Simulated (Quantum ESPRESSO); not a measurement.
## Worked example: self-consistent single point of a (100) slab of Ge (cut from a parent of space group no. 227; 8 atoms in the cell) in Quantum ESPRESSO

Level of theory: PBE, PSlibrary PAW (PBE) pseudopotentials (plane waves; Quantum ESPRESSO 7.5).

The input file:

```fortran
&CONTROL
    calculation = 'scf'
    outdir = './out'
    pseudo_dir = './'
    tprnfor = .true.
    tstress = .true.
/
&SYSTEM
    ibrav = 0
    nat = 8
    ntyp = 1
    ecutwfc = 30
    ecutrho = 180
    occupations = 'smearing'
    smearing = 'cold'
    degauss = 0.0099958
/
&ELECTRONS
    conv_thr = 1.0d-10
    mixing_beta = 0.3
    mixing_mode = 'local-TF'
/
ATOMIC_SPECIES
Ge    72.6300  Ge.pbe-n-kjpaw_psl.1.0.0.UPF
ATOMIC_POSITIONS {crystal}
Ge    0.0000000000    0.5000000000    0.3382750000
Ge    0.5000000000    0.5000000000    0.2735850000
Ge    0.0000000000    0.0000000000    0.4676580000
Ge    0.5000000000    0.0000000000    0.4029680000
Ge    0.0000000000    0.5000000000    0.5970360000
Ge    0.5000000000    0.5000000000    0.5323470000
Ge    0.0000000000    0.0000000000    0.7264150000
Ge    0.5000000000    0.0000000000    0.6617250000
K_POINTS {automatic}
8 8 1  0 0 0
CELL_PARAMETERS {bohr}
   7.4972635220     0.0000000000     0.0000000000
  -7.4972635220     7.4972635220     0.0000000000
   0.0000000000     0.0000000000    41.4435836392
```

Output (repeated stretches shortened):

```
     Message from routine setup:
     using ibrav=0 with symmetry is DISCOURAGED, use correct ibrav instead
     G-vector sticks info
     --------------------
     sticks:   dense  smooth     PW     G-vecs:    dense   smooth      PW
     Sum         797     545    169                94885    51745    8777

     bravais-lattice index     =            0
     lattice parameter (alat)  =       7.4973  a.u.
     unit-cell volume          =    2329.5007 (a.u.)^3
     number of atoms/cell      =            8
     number of atomic types    =            1
     number of electrons       =        32.00
     number of Kohn-Sham states=           20
     kinetic-energy cutoff     =      30.0000  Ry
     charge density cutoff     =     180.0000  Ry
     scf convergence threshold =      1.0E-10
     mixing beta               =       0.3000
     number of iterations used =            8  local-TF  mixing
     Exchange-correlation= SLA  PW   PBX  PBC
                           (   1   4   3   4   0   0   0)

     crystal axes: (cart. coord. in units of alat)
               a(1) = (   1.000000   0.000000   0.000000 )
               a(2) = (  -1.000000   1.000000   0.000000 )
               a(3) = (   0.000000   0.000000   5.527828 )

     reciprocal axes: (cart. coord. in units 2 pi/alat)
               b(1) = (  1.000000  1.000000 -0.000000 )
               b(2) = (  0.000000  1.000000  0.000000 )
               b(3) = (  0.000000 -0.000000  0.180903 )

     ./Ge.pbe-n-kjpaw_psl.1.0.0.UPF
     Pseudo is Projector augmented-wave + core cor, Zval =  4.0
     Shape of augmentation charge: PSQ
     Using radial grid of 1207 points,  4 beta functions with:
     Q(r) pseudized with 0 coefficients

     atomic species   valence    mass     pseudopotential
     Ge                4.00    72.63000     Ge( 1.00)

      8 Sym. Ops., with inversion, found ( 4 have fractional translation)

   Cartesian axes

     site n.     atom                  positions (alat units)
         1        Ge     tau(   1) = (  -0.5000000   0.5000000   1.8699260  )
         2        Ge     tau(   2) = (   0.0000000   0.5000000   1.5123308  )
         3        Ge     tau(   3) = (   0.0000000   0.0000000   2.5851330  )
         4        Ge     tau(   4) = (   0.5000000   0.0000000   2.2275378  )
         5        Ge     tau(   5) = (  -0.5000000   0.5000000   3.3003124  )
         6        Ge     tau(   6) = (   0.0000000   0.5000000   2.9427227  )
         7        Ge     tau(   7) = (   0.0000000   0.0000000   4.0154972  )
         8        Ge     tau(   8) = (   0.5000000   0.0000000   3.6579020  )

     number of k points=    25  Marzari-Vanderbilt smearing, width (Ry)=  0.0100
                       cart. coord. in units 2pi/alat
        k(    1) = (   0.0000000   0.0000000   0.0000000), wk =   0.0312500
        k(    2) = (   0.0000000   0.1250000   0.0000000), wk =   0.0625000
        k(    3) = (   0.0000000   0.2500000   0.0000000), wk =   0.0625000
   [... 22 lines left out ...]

     Dense  grid:    94885 G-vectors     FFT dimensions: (  36,  48, 180)

     Smooth grid:    51745 G-vectors     FFT dimensions: (  30,  40, 150)

     Initial potential from superposition of free atoms

     starting charge      31.9940, renormalised to      32.0000

     negative rho (up, down):  1.054E-04 0.000E+00

     Self-consistent Calculation

     iteration #  1     ecut=    30.00 Ry     beta= 0.30
     Davidson diagonalization with overlap
     ethr =  1.00E-02,  avg # of iterations =  2.1

     Threshold (ethr) on eigenvalues was too large:
     Diagonalizing with lowered threshold

     Davidson diagonalization with overlap
     ethr =  6.04E-04,  avg # of iterations =  1.9

     negative rho (up, down):  7.265E-07 0.000E+00

     total energy              =   -1312.74528651 Ry
     estimated scf accuracy    <       0.20575256 Ry

     iteration #  2     ecut=    30.00 Ry     beta= 0.30
     Davidson diagonalization with overlap
     ethr =  6.43E-04,  avg # of iterations =  1.0

     total energy              =   -1312.71392913 Ry
     estimated scf accuracy    <       0.13399111 Ry

     iteration #  3     ecut=    30.00 Ry     beta= 0.30
     Davidson diagonalization with overlap
     ethr =  4.19E-04,  avg # of iterations =  1.4

     total energy              =   -1312.72581084 Ry
     estimated scf accuracy    <       0.00798647 Ry

   [... 21 blocks of this kind left out ...]

     iteration # 25     ecut=    30.00 Ry     beta= 0.30
     Davidson diagonalization with overlap
     ethr =  5.40E-13,  avg # of iterations =  2.4

     negative rho (up, down):  1.268E-04 0.000E+00

     total energy              =   -1312.72608072 Ry
     estimated scf accuracy    <          1.3E-10 Ry

     iteration # 26     ecut=    30.00 Ry     beta= 0.30
     Davidson diagonalization with overlap
     ethr =  3.94E-13,  avg # of iterations =  2.7

     negative rho (up, down):  1.265E-04 0.000E+00

     End of self-consistent calculation

          k = 0.0000 0.0000 0.0000 (  6561 PWs)   bands (ev):

   -11.8090 -11.0630 -10.0063  -8.6348  -6.9465  -5.0019  -2.9249  -1.9982
    -1.9785  -1.2733  -1.2042  -0.8048  -0.3377  -0.1458   0.5089   0.9655
     1.6797   1.7053   2.2681   2.3581

          k = 0.0000 0.1250 0.0000 (  6503 PWs)   bands (ev):

   -11.6838 -10.9481  -9.9140  -8.6535  -6.8813  -5.1217  -3.3989  -2.5053
    -1.8912  -1.8713  -1.4045  -1.1858  -0.2905   0.2089   0.4735   0.5637
     1.8310   1.8606   2.1497   2.3700

   [... 23 blocks of this kind left out ...]

     the Fermi energy is     0.4209 ev

!    total energy              =   -1312.72608073 Ry
     estimated scf accuracy    <          4.8E-11 Ry
     smearing contrib. (-TS)   =      -0.00039081 Ry
     internal energy E=F+TS    =   -1312.72568992 Ry

     The total energy is F=E-TS. E is the sum of the following terms:
     one-electron contribution =    -341.73730272 Ry
     hartree contribution      =     180.81033333 Ry
     xc contribution           =     -52.73231956 Ry
     ewald contribution        =     123.08848023 Ry
     one-center paw contrib.   =   -1222.15488120 Ry

     convergence has been achieved in  26 iterations

     negative rho (up, down):  1.265E-04 0.000E+00

     Forces acting on atoms (cartesian axes, Ry/au):

     atom    1 type  1   force =     0.00000000    0.00000000    0.00340819
     atom    2 type  1   force =     0.00000000    0.00000000   -0.02287057
     atom    3 type  1   force =     0.00000000    0.00000000    0.00127083
     atom    4 type  1   force =     0.00000000    0.00000000   -0.00048549
     atom    5 type  1   force =     0.00000000    0.00000000    0.00048549
     atom    6 type  1   force =     0.00000000    0.00000000   -0.00127083
     atom    7 type  1   force =     0.00000000    0.00000000    0.02287057
     atom    8 type  1   force =     0.00000000    0.00000000   -0.00340819

     Total force =     0.032758     Total SCF correction =     0.000010

     negative rho (up, down):  1.265E-04 0.000E+00
          total   stress  (Ry/bohr**3)                   (kbar)     P=       20.62
   0.00018637   0.00000000   0.00000000           27.42        0.00        0.00
   0.00000000   0.00007097   0.00000000            0.00       10.44        0.00
   0.00000000   0.00000000   0.00016320            0.00        0.00       24.01

   JOB DONE.
```

The run converged in 26 iterations.

The starting cell comes from a database of computed structures (which also holds hypothetical and non-ambient phases and stackings), without a prior relaxation at this level. The slab is cut from that crystal, and its faces are unrelaxed. Its lattice was rescaled in the plane by a random factor within 2.5 % of one. Spin polarisation is off, though cut faces can carry moments; the slab shows no gap.

Cost on one core of a shared machine: roughly 2 min.
